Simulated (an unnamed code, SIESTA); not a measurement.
**NbRu3C (P1, 5 atoms in the cell) computed with different codes at matched settings**

Relaxation of cell and atoms.

```yaml
crystal:
  lattice:
    - [4.06514, 0.00000, 0.00000]
    - [0.00000, 4.06514, 0.00000]
    - [0.00000, 0.00000, 4.06514]
  atoms:
    - { symbol: Nb, position: [0.99642, 0.01104, 0.99408] }
    - { symbol: Ru, position: [0.00612, 0.49723, 0.51371] }
    - { symbol: Ru, position: [0.48925, 0.00282, 0.51143] }
    - { symbol: Ru, position: [0.50973, 0.49582, 0.99222] }
    - { symbol: C, position: [0.49847, 0.49310, 0.48855] }
```

Shared settings, as the unnamed code writes them: kpoints.mp_grid.grid = 4 4 4; scf.occupations.method = gaussian; scf.occupations.width = 0.05 eV. Potentials and cutoffs stand in the table.

```
code                                                                                                                            model  final volume (Å³/atom)       cutoff
------  -----------------------------------------------------------------------------------------------------------------------------  ----------------------  -----------
unnamed                                                                                               PBEsol, PAW files made with PBE                   12.88       420 eV
SIESTA  GGA PBEsol, numerical atomic orbitals DZP, PseudoDojo PBEsol standard norm-conserving potentials (rewritten from UPF to PSML)                   12.92  grid 400 Ry
```

On the unnamed code's run: spin polarisation is off.

The spread over the programs that give each value: final volume within 0.04 Å³/atom.

SIESTA uses small atom-centred bases, whose incompleteness enters pressures, forces and empty levels differently from a plane-wave cutoff. The programs treat the finite-basis stress differently while the cell relaxes: the unnamed code adds an estimate of it.

The shared mesh is coarse (it stands for a supercell whose shortest vector is 16 Å), so the values are not converged in it.

The starting cell comes from a database of computed structures (which also holds hypothetical and non-ambient phases and stackings), without a prior relaxation at this level. Its atoms were displaced at random from the sites of space group no. 221.

Keys are those of the unnamed code.
